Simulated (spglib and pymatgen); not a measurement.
Space group Amm2 (No. 38); a = 4.283 Å, b = 4.332 Å, c = 16.314 Å, α = 90.00°, β = 90.00°, γ = 90.00°

```tsv
atom	site	symmetry	x	y	z
Pr	2b	mm2	0.5000	0.5000	0.3954
Pr	2a	mm2	0.0000	0.0000	0.1020
Fe	2b	mm2	0.5000	0.5000	0.1949
Ge	2b	mm2	0.5000	0.5000	0.0498
Ge	2a	mm2	0.0000	0.0000	0.4501
Ge	2b	mm2	0.5000	0.5000	0.7527
Ge	2a	mm2	0.0000	0.0000	0.7502
```

**Question.** Which reflections appear in the electron diffraction pattern down [111]?

**Answer.** one of each Friedel pair, out to 0.89 1/Å (kinematic intensities, thin crystal, no double diffraction; above 0.5 % of the strongest):

```csv
hkl,g (1/Å),d (Å),I (%)
0 1 -1,0.239,4.187,9.4
0 2 -2,0.478,2.093,0.8
2 0 -2,0.483,2.071,0.8
2 -1 -1,0.525,1.907,2.6
2 1 -3,0.552,1.810,5.8
2 -2 0,0.657,1.523,100
2 2 -4,0.701,1.427,0.8
0 3 -3,0.717,1.396,3.4
2 -3 1,0.838,1.194,0.9
2 3 -5,0.890,1.124,14
```

The structure is the DFT-relaxed one (GGA, GGA+U or r2SCAN) of Materials Project entry mp-1219958. (spglib and pymatgen; tolerance 0.01 Å.)
